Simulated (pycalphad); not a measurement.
CALPHAD calculation (pycalphad, COST 507 light-alloy database (1999)), 1 atm. These are 1990s assessments: newer ones move some temperatures and phases. Phase fractions are per mole of atoms.

Question: Give the equilibrium state of Al-13.67Li-1.03Mg (at.%) at 600 K.

Answer: FCC_A1, fraction 0.798, with 5.3 Li, 1.3 Mg at.%; ALLI, fraction 0.202, with 46.7 Li, 0.02 Mg at.%.

Question: Give the equilibrium state of Al-13.67Li-1.03Mg (at.%) at 880 K.

Answer: FCC_A1, fraction 0.815, with 12.2 Li, 0.69 Mg at.%; LIQUID, fraction 0.185, with 19.9 Li, 2.5 Mg at.%.

Database names, with the compositions (at.%) that they take in these runs: ALLI: Al 52-54 Li 46-48. FCC_A1 is fcc.
